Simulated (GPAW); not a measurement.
## FeB2: optical spectrum from first principles

Aim: the dielectric function of FeB2, and the optical constants that follow from it.

Calculated with GPAW 26.7.0; DFT, PBE, plane-wave PAW (GPAW data sets), scalar-relativistic, RPA, optical limit.

## Step 1: The structure

The structure is hexagonal, space group P6/mmm (No. 191). The conventional cell has a = 3.045 Å, b = 3.045 Å, c = 3.035 Å, α = 90.00°, β = 90.00°, γ = 120.00°. Nearest to Fe lie 12 B at 2.32 Å. B has 3 B at 1.76 Å and 6 Fe at 2.32 Å nearest. Farther neighbours are not listed.

## Step 2: Ground state

First the ground state: is it a metal or has it a gap?

This step: DFT, PBE, plane-wave PAW (GPAW data sets), scalar-relativistic, ground state (GPAW 26.7.0).

gs.py reads:

```python
from ase import Atoms
from ase.dft.bandgap import bandgap
from gpaw import GPAW, PW, FermiDirac

atoms = Atoms(['Fe', 'B', 'B'],
              cell=[[3.04500000, 0.00000000, 0.00000000],
                    [-1.52250000, 2.63704735, 0.00000000],
                    [0.00000000, 0.00000000, 3.03500000]],
              scaled_positions=[[0.00000000, 0.00000000, 0.00000000],
                                [0.66666667, 0.33333333, 0.50000000],
                                [0.33333333, 0.66666667, 0.50000000]],
              pbc=[True, True, True])
atoms.set_initial_magnetic_moments([3.0, 0.0, 0.0])
atoms.calc = GPAW(mode=PW(500), xc='PBE', kpts={'size': (8, 8, 7), 'gamma': True},
                  occupations=FermiDirac(0.05), maxiter=150, txt='gs.txt')
print('energy (eV)', atoms.get_potential_energy())
print('Fermi level (eV)', atoms.calc.get_fermi_level())
print('valence electrons', atoms.calc.get_number_of_electrons())
print('gap (eV)', bandgap(atoms.calc, output=None)[0])
print('direct gap (eV)', bandgap(atoms.calc, direct=True, output=None)[0])
print('moments', atoms.get_magnetic_moments().round(3).tolist())
atoms.calc.write('gs.gpw')
```

Command:

```bash
OMP_NUM_THREADS=1 python gs.py
```

Numbers of over 12 decimals in the logs are rounded to 6 here.

Output:

```text
__  _  _
 | _ |_)|_||  |
 |__||  | ||/\| - 26.7.0

Versions:
  Python: 3.12.14
  ASE:    3.29.0
  Numpy:  2.5.5
  Scipy:  1.18.1
  Libxc:  7.0.0

Input parameters:
  mode=PW(ecut=500.0),
  kpts=MonkhorstPack(size=(8, 8, 7), gamma=True),
  maxiter=150,
  occupations=Occupations(name='fermi-dirac', width=0.05, fixmagmom=False),
  xc=XC(name='PBE')

Diagonalizing LCAO Hamiltonian
Converting LCAO to pw mode

         B
            B

       Fe

Atoms  # Å, Bohr magnetons
|   | symbol |         x |        y |        z |    initial magnetic moments |
| 0 |     Fe |  0.000000 | 0.000000 | 0.000000 | ( 0.0000,  0.0000,  3.0000) |
| 1 |      B |  1.522500 | 0.879016 | 1.517500 | ( 0.0000,  0.0000,  0.0000) |
| 2 |      B | -0.000000 | 1.758032 | 1.517500 | ( 0.0000,  0.0000,  0.0000) |

Unit cell  # Å
| periodic |         x |        y |        z |  lengths |     angles |
|      yes |  3.045000 | 0.000000 | 0.000000 | 3.045000 |  90.000000 |
|      yes | -1.522500 | 2.637047 | 0.000000 | 3.045000 |  90.000000 |
|      yes |  0.000000 | 0.000000 | 3.035000 | 3.035000 | 120.000000 |

Number of symmetries: 8
Symmetry operations  # r_c * U_cc + t_c -> r_c
|   | kind |            matrix            |
| 0 |  E   |  1, 0, 0,  0, 1, 0,  0, 0, 1 |
| 1 |  σ   |  1, 0, 0,  0, 1, 0,  0, 0,-1 |
| 2 |  σ   |  1, 0, 0, -1,-1, 0,  0, 0, 1 |
| 3 |  C2  |  1, 0, 0, -1,-1, 0,  0, 0,-1 |
| 4 |  σ   | -1, 0, 0,  1, 1, 0,  0, 0, 1 |
| 5 |  C2  | -1, 0, 0,  1, 1, 0,  0, 0,-1 |
| 6 |  C2  | -1, 0, 0,  0,-1, 0,  0, 0, 1 |
| 7 |  i   | -1, 0, 0,  0,-1, 0,  0, 0,-1 |

BZ-sampling:
  Number of BZ points: 448
  Number of IBZ points: 84

  Monkhorst-Pack size: [8, 8, 7]
  Monkhorst-Pack shift: [0.0625, 0.0625, 0.0]

K-points  # in reciprocal-cell coordinates
|     |                                coordinates |     weight |
|   0 | (  0.00000000,   0.00000000,   0.00000000) | 0.00223214 |
|   1 | (  0.00000000,   0.00000000,   0.14285714) | 0.00446429 |
|   2 | (  0.00000000,   0.00000000,   0.28571429) | 0.00446429 |
|   3 | (  0.00000000,   0.00000000,   0.42857143) | 0.00446429 |
|   4 | (  0.00000000,   0.12500000,   0.00000000) | 0.00446429 |
|   5 | (  0.00000000,   0.12500000,   0.14285714) | 0.00892857 |
|   6 | (  0.00000000,   0.12500000,   0.28571429) | 0.00892857 |
|   7 | (  0.00000000,   0.12500000,   0.42857143) | 0.00892857 |
|   8 | (  0.00000000,   0.25000000,   0.00000000) | 0.00446429 |
|   9 | (  0.00000000,   0.25000000,   0.14285714) | 0.00892857 |
| ... |                                            |            |
|  83 | (  0.50000000,   0.50000000,   0.42857143) | 0.00892857 |

Plane wave coefficients: 635
Cutoff: 500.0 eV

Spin-components: 2 (collinear spins)
Bands:           15
Projectors:      16
Spin-degeneracy: 1
Datatype:        complex128

Parallelization:
  kpt:    1
  domain: 1
  band:   1

Density:
  Valence electrons: 14.0
  Components: 2
  Grid points: [16 16 16]
  Charge: 0.0  # |e|

Potential:
  Grid points: [16 16 16]

species:
  Fe:
    name:    Iron
    id:
    Z:       26.0
    valence: 8
    core:    18
    charge:  0.0  # [|e|]
    compensation charges:
      type: gauss
      rc: 0.33  # [Å]
      lmax: 2
    cutoffs:
      filter: 2.06  # [Å]
      core: 2.67  # [Å]
    projectors
    | kind |    occ | energy [eV] | rcut [Å] |
    |   4s |  2.000 |      -5.291 |    1.164 |
    |   4p |  0.000 |      -1.326 |    1.058 |
    |   3d |  6.000 |      -7.505 |    1.058 |
    |    s |        |      21.920 |    1.164 |
    |    p |        |      25.885 |    1.058 |
    |    d |        |      19.706 |    1.058 |

    Using partial waves for Fe as LCAO basis

  B:
    name:    Boron
    id:
    Z:       5.0
    valence: 3
    core:    2
    charge:  0.0  # [|e|]
    compensation charges:
      type: gauss
      rc: 0.20  # [Å]
      lmax: 2
    cutoffs:
      filter: 1.14  # [Å]
      core: 1.38  # [Å]
    projectors
    | kind |    occ | energy [eV] | rcut [Å] |
    |   2s |  2.000 |      -9.443 |    0.635 |
    |   2p |  1.000 |      -3.606 |    0.635 |
    |    s |        |      17.768 |    0.635 |
    |    p |        |      23.605 |    0.635 |
    |    d |        |       0.000 |    0.635 |

    Using partial waves for B as LCAO basis

Reference energy: -35958.433734  # eV

eigensolver:
  PPCG
  Converge bands: occupied
  niter=2

density mixing:
  MSR1-Mixer
  Pratt-step length: 0.05
  Maximum mixing coefficient: 0.75
  Old densities: 10
  SVD Regularization: 0.005
  Good broyden scale: 1.0
  Trust region scale: 1.0
  Backstep threshold: 4.0
  History deletion threshold: 6.0
  Fourier metric: weight=20.0, sigma=0.015

occupation numbers:
  Fermi-Dirac:
    width: 0.0500  # eV

poisson solver:
  ecut: 4000.0  # eV

xc functional:
  name: PBE with 2 nearest neighbor stencil

convergence criteria:
- Maximum [total energy] change in last 3 cyles: 0.0005 eV / valence electron
- Maximum integral of absolute [dens]ity change: 0.0001 electrons / valence electron
- Maximum integral of absolute [eigenst]ate change: 4e-08 eV^2 / valence electron
maximum number of iterations: 150

SCF iterations
|iter     |      energy | eigst |  dens |  magmom |
|iter:   1||  -23.126545 | +0.38 |       |  +3.0065|
|iter:   2||  -22.799604 | -1.70 | -0.81 |  +3.0072|
|iter:   3||  -22.372152 | -1.59 | -0.88 |  +2.9878|
|iter:   4||  -22.364044 | -2.54 | -1.09 |  +2.8968|
|iter:   5||  -22.395676 | -2.56 | -1.29 |  +2.7501|
|iter:   6||  -22.411850 | -2.83 | -1.52 |  +2.5284|
|iter:   7||  -22.414223 | -3.70 | -1.91 |  +2.4243|
|iter:   8||  -22.416329c| -3.54 | -2.17 |  +2.2845|
|iter:   9||  -22.416871c| -4.35 | -2.27 |  +2.2768|
|iter:  10||  -22.416915c| -4.71 | -2.64 |  +2.2607|
|iter:  11||  -22.416903c| -5.35 | -3.11 |  +2.2517|
|iter:  12||  -22.416894c| -6.45 | -3.55 |  +2.2488|
|iter:  13||  -22.416894c| -7.73c| -4.43c|  +2.2486|

Converged in 13 steps
SCF loop duration: 25.459 s (1.958 s/step)
Energy contributions relative to reference atoms: (reference = -35958.433734)

Energy contributions:
  Kinetic:          16.856159
  Coulomb:         -13.461948
  Zero:              0.087254
  External:          0.000000
  Xc:              -25.888851
  Entropy:          -0.019016
  Spinorbit:         0.000000
  ----------------------------
  Free energy:     -22.426402
  Extrapolated:    -22.416894

dipole moment: (-3.688315, -6.388348, -7.352404)  # |e|*Ang

Total magnetic moment: (0.000000, 0.000000, 2.248577)

Local magnetic moments
|        x |        y |        z |
| 0.000000 | 0.000000 | 2.094003 |  # Fe   0
| 0.000000 | 0.000000 | 0.027324 |  # B    1
| 0.000000 | 0.000000 | 0.027324 |  # B    2

Fermi level: 11.025
Eigenvalues  # (at kpt = [0.000, 0.000, 0.000])
| band index |      eig [eV] | occ [0-1] |      eig [eV] | occ [0-1] |
|          0 |        -3.542 |     1.000 |        -3.395 |     1.000 |
|          1 |         6.607 |     1.000 |         7.752 |     1.000 |
|          2 |         6.641 |     1.000 |         7.752 |     1.000 |
|          3 |         6.642 |     1.000 |         8.502 |     1.000 |
|          4 |         8.708 |     1.000 |         8.699 |     1.000 |
|          5 |         8.708 |     1.000 |        10.541 |     1.000 |
|          6 |         8.713 |     1.000 |        10.541 |     1.000 |
|          7 |        11.964 |     0.000 |        13.249 |     0.000 |
|          8 |        11.964 |     0.000 |        13.249 |     0.000 |
|          9 |        15.649 |     0.000 |        15.849 |     0.000 |
|         10 |        15.649 |     0.000 |        15.849 |     0.000 |
|         11 |        17.752 |     0.000 |        17.649 |     0.000 |
|         12 |        17.799 |     0.000 |        18.665 |     0.000 |
|         13 |        20.960 |     0.000 |        20.808 |     0.000 |
|         14 |        25.722 |     0.000 |        26.428 |     0.000 |

No gap
No difference between direct/indirect transitions

--- standard output ---
energy (eV) -22.416894
Fermi level (eV) 11.025289
valence electrons 14.0
gap (eV) 0.0
direct gap (eV) 0.0
moments [2.094, 0.027, 0.027]
```

Run time: 28 s. Hardware: 1 thread of Arm Neoverse V2, shared host; peak memory 0.16 GiB.

Numbers from this step:

- energy: -22.42 eV
- Fermi energy: 11.03 eV
- electrons: 14
- site moments: 2.094, 0.027, 0.027 μB

There are states at the Fermi level within the smearing, so the occupations stay smeared and the carriers get a Drude term.

## Step 3: Bands for the response

At the fixed density, many empty bands are solved on the mesh of the response, since the spectrum sums over them.

This step: DFT, PBE, plane-wave PAW (GPAW data sets), scalar-relativistic, bands at fixed density (GPAW 26.7.0).

nscf.py reads:

```python
from ase.dft.bandgap import bandgap
from gpaw import GPAW, FermiDirac

calc = GPAW('gs.gpw').fixed_density(kpts={'size': (18, 18, 18), 'gamma': True}, nbands=28, convergence={'bands': 22},
                                    occupations=FermiDirac(0.05), txt='nscf.txt')
print('gap (eV)', bandgap(calc, output=None)[0])
print('direct gap (eV)', bandgap(calc, direct=True, output=None)[0])
print('top band over the Fermi level (eV)', min(calc.get_eigenvalues(kpt=k)[21] for k in range(len(calc.get_ibz_k_points()))) - calc.get_fermi_level())
calc.write('full.gpw', mode='all')
```

Command:

```bash
OMP_NUM_THREADS=1 python nscf.py
```

Output:

```text
Diagonalizing LCAO Hamiltonian
Converting LCAO to pw mode
convergence criteria:
- Maximum integral of absolute [eigenst]ate change: 4e-08 eV^2 / valence electron
maximum number of iterations: 150

SCF iterations
|iter     |      energy | eigst |  dens |  magmom |
|iter:   1||             | +2.28 |       |  +2.2486|
|iter:   2||             | +0.51 |       |  +2.2486|
|iter:   3||             | +0.49 |       |  +2.2486|
|iter:   4||             | -1.46 |       |  +2.2486|
|iter:   5||             | -2.85 |       |  +2.2486|
|iter:   6||             | -4.24 |       |  +2.2486|
|iter:   7||             | -5.45 |       |  +2.2486|
|iter:   8||             | -6.47 |       |  +2.2486|
|iter:   9||             | -7.12 |       |  +2.2486|
|iter:  10||             | -7.55c|       |  +2.2486|
SCF steps: 10
  __  _  _
 | _ |_)|_||  |
 |__||  | ||/\| - 26.7.0

Versions:
  Python: 3.12.14
  ASE:    3.29.0
  Numpy:  2.5.5
  Scipy:  1.18.1
  Libxc:  7.0.0

Input parameters:
  mode=PW(ecut=500.0),
  convergence={'bands': 22},
  gpts=array([16, 16, 16]),
  kpts=MonkhorstPack(size=(18, 18, 18), gamma=True),
  maxiter=150,
  nbands=28,
  occupations=Occupations(name='fermi-dirac', width=0.05, fixmagmom=False),
  parallel={},
  xc=XC(name='PBE')

--- standard output ---
gap (eV) 0.0
direct gap (eV) 0.0
top band over the Fermi level (eV) 23.629061
```

The job ended after 6.4 min (1 thread; peak memory 0.83 GiB).

(Part 1 of 2 ends here.)

[Machine, clock and banner lines and Python warnings are left out of the logs.]

[Logs are printed without paths, hosts, clocks, repeated set-up lines and the standing remarks that a program may print on its own settings, such as how far it seeks lower states.]

[Hosts, paths, dates, database ids (printed as entryN), source tags and the programs' standing remarks are cut or masked in the printed files.]
